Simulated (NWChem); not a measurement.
# C2H5ClGe; SMILES C=[C](Cl)[GeH3]

```xyz
9

C     -1.7973    -1.0021     0.0000
C     -0.5089    -0.6556     0.0000
Cl     0.7354    -1.8796     0.0000
Ge     0.1657     1.1765     0.0000
H     -2.5705    -0.2291     0.0000
H     -2.1172    -2.0485     0.0000
H     -1.0395     2.1322     0.0000
H      1.0259     1.3947    -1.2540
H      1.0259     1.3947     1.2540
```
Atoms are numbered in this order, from 1.

All runs: NWChem. Pople sets run with spherical d functions. Structure relaxed at the PBE0/def2-SVP level. GIAO values for the isolated, static molecule; σ is the absolute isotropic shielding, δ = σ(reference) − σ with the isolated reference molecule computed at the same levels (13C: tetramethylsilane, 1H: tetramethylsilane).

For level LDA (Slater exchange, VWN5)/pcSseg-1:

| Item | Value |
|---|---|
| δ C1 (ppm) | 139.3 |
| δ C2 (ppm) | 160.3 |
| σ Cl3 (ppm) | 597.9 |
| σ Ge4 (ppm) | 1460.0 |
| δ H6 (ppm) | 6.17 |
| δ H7 (rotor mean) (ppm) | 4.61 |

Estimate the same quantities for level Hartree-Fock/6-31G*.


| Quantity | Result |
|---|---|
| δ C1 (ppm) | 132.2 |
| δ C2 (ppm) | 138.1 |
| σ Cl3 (ppm) | 819.7 |
| σ Ge4 (ppm) | 1794.0 |
| δ H6 (ppm) | 5.95 |
| δ H7 (rotor mean) (ppm) | 4.36 |
